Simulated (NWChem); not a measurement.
System: CH6BeOSi; SMILES C[O][Be][SiH3]

```xyz
10

Be     0.0009    -0.0332     0.0023
O      0.0004    -1.4276     0.0032
C     -0.0003    -2.8028    -0.0023
H      0.1737    -3.1955    -1.0192
H      0.7916    -3.2026     0.6548
H     -0.9669    -3.2006     0.3528
Si    -0.0001     2.1329    -0.0004
H     -1.3709     2.7018     0.2233
H      0.4902     2.7013    -1.3000
H      0.8791     2.7049     1.0730
```
Atoms are numbered in this order, from 1.

Computed with NWChem. Pople sets run with spherical d functions. Coordinates come from a PBE0/def2-SVP optimisation.

Taking TPSS/6-311++G** as the yardstick, which of these has the fewest basis functions while keeping “highest occupied level (eV)” within 0.05 eV of it: TPSS/6-31+G*; TPSS/3-21G; TPSS/6-31G*; TPSS/STO-3G; TPSS/6-311G**?

TPSS/3-21G (a larger set in the list lies outside the tolerance).
```
level            basis functions  highest occupied level (eV)  relative time (rough)
---------------  ---------------  ---------------------------  ---------------------
TPSS/STO-3G                   30                        -4.64                      1
TPSS/3-21G                    52                        -6.86                      2
TPSS/6-31G*                   72                        -6.77                      2
TPSS/6-31+G*                  88                        -6.87                      4
TPSS/6-311G**                116                        -6.86                      5
TPSS/6-311++G**              138                        -6.89                     10
```

The yardstick is one finite set, not the basis-set limit.
